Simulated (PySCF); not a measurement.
Gas-phase reaction: 3 H3SiGeH3 + GeF3 + H ⇌ 4 GeH4 + 3 SiHF

Method: PySCF energies (xtb for GFN2) plus ideal-gas RRHO corrections (1 bar). † marks an energy on the PBE0/def2-TZVP geometry and frequencies; other levels use their own. CCSD(T) freezes the core. 6-31G* has spherical d functions here. Open shells (unrestricted): GeF3 (multiplicity 2), H (multiplicity 2); the rest are closed-shell singlets. GFN2 has no spin-polarisation term. B3LYP is the form with VWN-RPA correlation. Ge: all electrons, no relativistic terms. GeF3, SiHF: computed as isolated molecules; such fragments, hydroxides, amides, oligomers or adducts are transient or little studied in the gas. CCSD(T) isn't extrapolated to the basis-set limit.

```
level               ΔH°(298 K), kJ
------------------  --------------
B3LYP/6-31G*                    74
BLYP/def2-TZVP†                 17
CCSD(T)/def2-SVP†                …
GFN2-xTB                       103
HF/def2-TZVP†                    …
M06-2X/def2-TZVP†              103
PBE/def2-TZVP†                 114
PBE0/def2-QZVP†                121
PBE0/def2-SVP†                   …
r2SCAN/def2-TZVP†                …
ωB97M-V/def2-TZVP†              49
```

Problem. What belongs in the gaps?

Solution. 
- CCSD(T)/def2-SVP†, ΔH°(298 K), kJ: 68
- HF/def2-TZVP†, ΔH°(298 K), kJ: 102
- PBE0/def2-SVP†, ΔH°(298 K), kJ: 156
- r2SCAN/def2-TZVP†, ΔH°(298 K), kJ: 155
